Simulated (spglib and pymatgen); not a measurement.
Cd3Se3O10: monoclinic, a = 8.3421 Å, b = 5.3839 Å, c = 10.8358 Å, α = 90.00°, β = 108.73°, γ = 90.00°.

Question: Give the spacings of the planes (312) and (0 -1 3) and the angle between them.

Answer: d(312) = 1.946 Å, d(0 -1 3) = 2.887 Å, angle between normals 70.9°; both lie in the zone [5 -9 -3].

Question: Give the spacings of the planes (3 -2 2) and (3 -1 1) and the angle between them.

Answer: d(3 -2 2) = 1.649 Å, d(3 -1 1) = 2.172 Å, angle between normals 16.4°; both lie in the zone [011].

Question: Compute d for (112) and (032) and their interplanar angle.

Answer: d(112) = 3.096 Å, d(032) = 1.694 Å, angle between normals 38.4°; both lie in the zone [-4 -2 3].

Coordinates from mp-542117 of the Materials Project (computed, not measured). (spglib and pymatgen; tolerance 0.01 Å.)
